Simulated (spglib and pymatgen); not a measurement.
```cif
data_Cl4O14Sm4Ta4
_chemical_formula_sum 'Sm4 Ta4 Cl4 O14'
_space_group_name_H-M_alt 'C2/m'
_space_group_IT_number 12
_space_group_name_Hall '-C 2y'
_cell_length_a 15.46282
_cell_length_b 3.93706
_cell_length_c 6.92091
_cell_angle_alpha 90.000
_cell_angle_beta 113.954
_cell_angle_gamma 90.000
loop_
_atom_site_label
_atom_site_type_symbol
_atom_site_symmetry_multiplicity
_atom_site_Wyckoff_symbol
_atom_site_fract_x
_atom_site_fract_y
_atom_site_fract_z
_atom_site_occupancy
Sm1 Sm 4 i 0.19334 0.50000 0.16318 1
Ta1 Ta 4 i 0.03495 0.00000 0.80030 1
Cl1 Cl 4 i 0.31994 0.00000 0.43434 1
O1 O 4 i 0.45325 0.00000 0.16006 1
O2 O 4 i 0.08213 0.00000 0.15438 1
O3 O 2 c 0.50000 0.50000 0.50000 1
O4 O 4 i 0.32368 0.50000 0.06694 1
```

Problem. What layers does a cut along (001) meet, and what is the surface unit cell?

Solution. Surface mesh 3.937 Å × 7.978 Å, angle 104.3°, area 30.44 Å². The stacking repeats (up to a lateral shift) every 6.325 Å. Layers (atoms within 0.1 Å grouped), per mesh:

```
layer  height (Å)  atoms  gap to next (Å)
-----  ----------  -----  ---------------
1            0.00     Cl             0.42
2            0.42      O             0.42
3            0.83     Cl             1.48
4            2.31     Ta             0.26
5            2.57  Sm O2             0.58
6            3.15      O             0.85
7            4.00      O             0.58
8            4.58  O2 Sm             0.26
9            4.84     Ta             1.48
```

Structure: Materials Project mp-554623, relaxed with DFT. Analysis: spglib and pymatgen, 0.01 Å.
